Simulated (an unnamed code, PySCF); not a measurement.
Al4Li, SMILES [Al]12[Al]3[Li-]14[Al]3[Al]42 (connectivity only; charge and spin as stated), charge -1, multiplicity 1. Atoms are numbered in the order given.

```xyz
5

Al     1.2665    -1.2665    -0.1228
Al     1.2665     1.2665    -0.1228
Al    -1.2665     1.2665    -0.1228
Al    -1.2665    -1.2665    -0.1228
Li     0.0000     0.0000     2.1287
```
Charge -1, spin multiplicity 1.

Coordinates come from a ωB97X-D3(BJ)/def2-SVPD optimisation. A frequency run showed that this geometry is not a minimum.

Estimates of the vertical detachment energy (IE) of the anion in eV. Rows of orbital energies are one-electron estimates, which approximate functionals can put far too low.

```tsv
level	IE
−ε(HOMO), −ε(LUMO), PBE0/def2-TZVPD (PySCF)	0.82
−ε(HOMO), −ε(LUMO), PBE/def2-TZVPD (PySCF)	0.14
ΔSCF, CAM-B3LYP/def2-SVPD (unnamed code), final states of multiplicity 2	1.91
ΔSCF, PBE/def2-SVPD (unnamed code), final states of multiplicity 2	2.07
```

What vertical singlet–triplet gap does ΔSCF give with CAM-B3LYP/def2-SVPD (unnamed code) and with PBE/def2-SVPD (unnamed code)? (An estimate is asked for; the answer gives what the named calculation found.)

0.94 and 0.91 eV (triplet above singlet where positive).
